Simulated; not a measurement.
DFT, PBE, plane waves, the program's default PAW files: LaGaO3, atoms displaced (from the phase in space group 161, mp-1078871) (O6Ga2La2), 10 atoms. Basis and mesh were picked for this test and aren't claimed converged.

```json
{
  "cell": "5.53, 5.53, 5.53 Å; 60.8, 60.8, 60.8°",
  "distance_to_the_nearest_atom": "1.87 to 2.37 Å",
  "task": "md",
  "k mesh": "4×4×4",
  "hamiltonian.xc": "pbe",
  "kind_of_files": "paw",
  "scf.occupations.method": "fermi_dirac",
  "scf.occupations.width": "0.05 eV",
  "output.forces": "true",
  "md.timestep": "1 fs",
  "md.n_steps": "12",
  "md.ensemble": "nve",
  "md.temperature": "300 K",
  "md.initial_velocities": "maxwell_boltzmann",
  "md.seed": "7",
  "binding of workers (--pin)": "off",
  "k-point pools (--kpoint-pools)": "1",
  "memory maximum (--max-ram)": "8GiB",
  "accuracy": "medium (default)",
  "basis.precision": "auto (default)",
  "basis.xc_grid": "2 (default)",
  "scf.mixing.preconditioner": "auto (default)",
  "scf.convergence.dr2_threshold": "1e-08 (default)",
  "scf.lower_state_search": "light (default)",
  "k-points after symmetry": "36",
  "bands_at_the_start": "52",
  "electrons": "84",
  "plane waves at Γ": "2391",
  "cutoff (eV)": "420",
  "FFT grid": "40×40×40",
  "symmetry_operations": "1"
}
```

One run each.

All on 4 threads. Base settings, kept where nothing else is said: scf.eigensolver.kind = auto (default), scf.mixing.algorithm = auto (default) (md.density_extrapolation not set). The settings tried:
- md.density_extrapolation = second_order
- scf.mixing.algorithm = broyden
- the base settings
- md.density_extrapolation = transplant
- scf.mixing.algorithm = anderson
- scf.eigensolver.kind = davidson
- md.density_extrapolation = none

**Question.** Predict which of these converge in the fewest SCF iterations (all cycles of the run, searches included).

**Answer.** Fewest SCF iterations (all cycles of the run, searches included): md.density_extrapolation = second_order (45). Most among those that reach the base run's result: md.density_extrapolation = none (114). All converged.

| setting | SCF iterations (all cycles of the run, searches included) | applications of H to a band | end |
|---|---|---|---|
| md.density_extrapolation = second_order | 45 | 283980 | converged |
| scf.mixing.algorithm = broyden | 64 | 307031 | converged |
| scf.mixing.algorithm = anderson | 64 | 307048 | converged |
| the base settings | 68 | 331452 | converged |
| scf.eigensolver.kind = davidson | 72 | 479878 | converged |
| md.density_extrapolation = transplant | 80 | 389477 | converged |
| md.density_extrapolation = none | 114 | 456052 | converged |

An iteration's cost differs between solvers, so these counts don't give the time.

Keys are those of the program.
